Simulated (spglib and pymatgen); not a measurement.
**Tb2Si4Mo3 in P2₁/c**

```cif
data_Mo6Si8Tb4
_chemical_formula_sum 'Tb4 Si8 Mo6'
_space_group_name_H-M_alt 'P21/c'
_space_group_IT_number 14
_space_group_name_Hall '-P 2ybc'
_cell_length_a 6.85664
_cell_length_b 6.91991
_cell_length_c 6.74837
_cell_angle_alpha 90.000
_cell_angle_beta 108.867
_cell_angle_gamma 90.000
loop_
_space_group_symop_operation_xyz
  'x, y, z'
  '-x, -y, -z'
  '-x, y+1/2, -z+1/2'
  'x, -y+1/2, z+1/2'
loop_
_atom_site_label
_atom_site_type_symbol
_atom_site_symmetry_multiplicity
_atom_site_Wyckoff_symbol
_atom_site_fract_x
_atom_site_fract_y
_atom_site_fract_z
_atom_site_occupancy
Tb1 Tb 4 e 0.19097 0.83042 0.06264 1
Si1 Si 4 e 0.09087 0.04584 0.36965 1
Si2 Si 4 e 0.49416 0.13122 0.12712 1
Mo1 Mo 2 d 0.50000 0.00000 0.50000 1
Mo2 Mo 4 e 0.25093 0.33780 0.24863 1
```

**Question.** Decompose the zone-centre vibrations into irreducible representations and say which are IR or Raman active.

**Answer.** Point group 2/m, 18 atoms in the primitive cell, 54 modes. Γ = 12Ag + 12Bg + 15Au + 15Bu. Acoustic: Au + 2Bu. IR active: 14Au + 13Bu. Raman active: 12Ag + 12Bg. Silent: none. (Labels as in phonopy's character tables, standard setting.)

Structure: Materials Project mp-1190079, relaxed with DFT. Worked out with spglib and pymatgen to 0.01 Å.
